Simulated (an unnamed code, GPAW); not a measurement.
**Whose spectrum is this?**

Method: GPAW, revPBE, RPA, without spin-orbit coupling, line width 0.2 eV (Lorentzian); metals get a typed carrier damping. The response is along the first axis of the cell.

E (eV), absorbance (%) and a bar:
```
     0.50       5.18 ##
     0.75       8.62 ################
     1.00       7.38 ###########
     1.25       5.57 ####
     1.50       4.66 
     1.75       5.10 ##
     2.00       5.85 #####
     2.25       6.14 ######
     2.50       6.71 ########
     2.75       8.05 ##############
     3.00      10.54 ########################
     3.25      10.76 #########################
     3.50       9.83 #####################
     3.75      10.71 #########################
     4.00      10.85 #########################
     4.25       9.73 #####################
     4.50       8.65 ################
     4.75       7.04 ##########
     5.00       6.01 ######
     5.25       5.92 #####
     5.50       5.72 ####
     5.75       5.13 ##
     6.00       5.64 ####
     6.25       7.69 ############
     6.50       8.90 #################
     6.75       9.28 ###################
     7.00       9.53 ####################
     7.25      10.14 ######################
     7.50      11.17 ###########################
     7.75      12.01 ##############################
     8.00      11.35 ###########################
     8.25      10.98 ##########################
     8.50      10.48 ########################
     8.75       9.16 ##################
     9.00       8.21 ##############
     9.25       8.30 ###############
     9.50       7.85 #############
     9.75       7.26 ###########
    10.00       6.54 ########
```

Problem. All candidates were run at this level. Which one is shown?
A. TiTe2 sheet (P-3m1)
B. Te2Mo sheet (P-6m2)
C. CdI2 sheet (P-3m1)
D. MgI2 sheet (P-3m1)

Solution. A. TiTe2 sheet (P-3m1): a metal, with a Drude term, main peak of the conductivity above 1 eV at 7.80 eV. The others: Te2Mo sheet (P-6m2), static polarisability 9.16 Å, strongest peak along the first axis at 2.96 eV; CdI2 sheet (P-3m1), static polarisability 2.04 Å, strongest peak along the first axis at 5.50 eV; MgI2 sheet (P-3m1), static polarisability 1.52 Å, strongest peak along the first axis at 8.39 eV.

Note: cells built here by substitution need not match a known phase.

Measured cost of this study's runs, whether or not they are used above (revPBE, 3 atoms), all on 1 thread of Arm Neoverse V2, shared host:

| program | run | formula | k-mesh | cutoff | local-field cutoff | runs | wall time |
| --- | --- | --- | --- | --- | --- | --- | --- |
| unnamed code | cell relaxation | various | 6×6×1 to 7×7×1 | 420 eV | – | 4 | 26 to 34 s each |

Each time is that of one step. Some steps read the files of earlier runs, which need not all be listed here.

[Logs are printed without paths, hosts, clocks, repeated set-up lines and the standing remarks that a program may print on its own settings, such as how far it seeks lower states.]
